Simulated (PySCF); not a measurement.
B(AsH2)(OH)(OMe) (CH6AsBO2), SMILES COB(O)[AsH2]. Atoms are numbered in the order given.

```xyz
11

B     -0.2106     0.4026    -0.4703
As     0.3780    -0.4661     1.3030
H     -0.5472    -1.6591     1.1318
H     -0.6347     0.2951     2.1538
O     -0.5959     1.7060    -0.6003
H     -0.6588     2.1736     0.2400
O     -0.1082    -0.3697    -1.5765
C     -0.4121     0.1632    -2.8585
H     -0.2456    -0.6304    -3.5999
H     -1.4616     0.4955    -2.9122
H      0.2343     1.0237    -3.0955
```
Charge 0, spin multiplicity 1.

The structure is a stationary point at r2SCAN-D4/def2-SVP. This is a generated structure with no PubChem entry under its InChIKey; it may be hypothetical. Other conformers were not sampled.

All values below come from B3LYP/def2-TZVP run with PySCF.

ESP charges are fitted to the potential on shells at 1.4 to 2.0 van der Waals radii. Atomic charges (e):

```tsv
atom	Mulliken	ESP fit	meta-Löwdin	IAO	Löwdin
B1	0.25	0.49	0.33	0.35	-1.12
As2	-0.14	-0.21	0.00	0.06	0.37
H3	0.04	0.04	0.01	-0.02	0.00
H4	0.00	0.00	-0.02	-0.05	-0.01
O5	-0.40	-0.63	-0.52	-0.56	0.18
H6	0.32	0.43	0.36	0.38	0.21
O7	-0.27	-0.23	-0.38	-0.41	0.32
C8	-0.15	-0.38	-0.11	-0.19	-0.29
H9	0.12	0.15	0.12	0.15	0.11
H10	0.12	0.16	0.11	0.14	0.11
H11	0.12	0.18	0.11	0.14	0.11
```

Computed Mayer and Wiberg (Löwdin basis) orders of the bonds:
```
bond    Mayer  Wiberg
------  -----  ------
B1–As2   1.10    1.43
As2–H3   0.95    0.94
As2–H4   0.95    0.95
B1–O5    1.30    1.99
O5–H6    0.88    0.95
B1–O7    1.30    1.90
O7–C8    0.90    1.38
C8–H9    0.97    0.94
C8–H10   0.97    0.93
C8–H11   0.97    0.93
```
